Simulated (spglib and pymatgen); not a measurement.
## Y₅Ge₃ in P6₃/mcm

Space group P6₃/mcm (No. 193); a = b = 8.4932 Å, c = 6.4454 Å, α = β = 90.00°, γ = 120.00°

```
atom  site  symmetry       x       y       z
----  ----  --------  ------  ------  ------
Y       6g       m2m  0.2430  0.2430  0.7500
Y       4d       3.2  0.3333  0.6667  0.0000
Ge      6g       m2m  0.3934  0.3934  0.2500
```

Problem. Generate every atomic position in the conventional cell.

Solution. 16 atoms, in fractional coordinates:

```tsv
atom	x	y	z
Y	0.0000	0.2430	0.2500
Y	0.0000	0.7570	0.7500
Y	0.2430	0.0000	0.2500
Y	0.2430	0.2430	0.7500
Y	0.7570	0.0000	0.7500
Y	0.7570	0.7570	0.2500
Y	0.3333	0.6667	0.0000
Y	0.3333	0.6667	0.5000
Y	0.6667	0.3333	0.0000
Y	0.6667	0.3333	0.5000
Ge	0.0000	0.3934	0.7500
Ge	0.0000	0.6066	0.2500
Ge	0.3934	0.0000	0.7500
Ge	0.3934	0.3934	0.2500
Ge	0.6066	0.0000	0.2500
Ge	0.6066	0.6066	0.7500
```

The structure is the DFT-relaxed one (GGA, GGA+U or r2SCAN) of Materials Project entry mp-17751. (spglib and pymatgen; tolerance 0.01 Å.)
